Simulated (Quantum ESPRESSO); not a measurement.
Field gradients of K2LiInF6 from PBE PAW (JTH datasets; density from pw.x of a modified build of Quantum ESPRESSO, gradients reconstructed from it by a script), 22.5 Ha, k-mesh 5×5×5 through Γ:

```xyz
10
Lattice="0.0000 4.1567 4.2827 4.1567 0.0000 4.2827 4.1567 4.1567 0.0000" Properties=species:S:1:pos:R:3 pbc="T T T"
K      6.2351     6.2351     6.4240
K      2.0784     2.0784     2.1413
Li     4.1567     4.1567     4.2827
In     0.0000     0.0000     0.0000
F      2.0970     4.1567     4.2827
F      6.2165     4.1567     4.2827
F      4.1567     2.0970     4.2827
F      4.1567     6.2165     4.2827
F      4.1567     4.1567     2.1043
F      4.1567     4.1567     6.4611
```
The cell was made here from a computed Materials Project entry: strained by +2 % along the cube axis and by -1 % across it, atoms relaxed (PBE without dispersion, pw.x of Quantum ESPRESSO, symmetry kept). The parent is K2LiInF6 in Fm-3m; whether this form has been observed was not checked. Stability against distortions was not tested.

Vzz is the sum of three terms, each taken along its main axis: the smooth valence density, the ions (nucleus and frozen core) with the augmentation charges of all other spheres, and the all-electron minus smooth density in the atom's own sphere. The split hangs on the datasets.  Cores are frozen. Against all-electron runs on small test molecules, this scheme's |Vzz| missed by −17 % on In, −6 to +4 % (−29 % in KF) on F. Spin–orbit coupling is left out, a limit on In.

```
site                   smooth valence density  ions and other spheres  own sphere  Vzz (a.u.)
---------------------  ----------------------  ----------------------  ----------  ----------
In (atom 4)                             0.003                  -0.003           …           …
F1 (atoms 5, 6, 7, 8)                  -0.101                   0.256           …           …
F2 (atoms 9, 10)                       -0.088                   0.238           …           …
```

Problem. Some entries are withheld; supply them.

Solution. 
- In (atom 4), own sphere: 0.036
- In (atom 4), Vzz (a.u.): 0.036
- F1 (atoms 5, 6, 7, 8), own sphere: 0.717
- F1 (atoms 5, 6, 7, 8), Vzz (a.u.): 0.871
- F2 (atoms 9, 10), own sphere: 0.701
- F2 (atoms 9, 10), Vzz (a.u.): 0.851
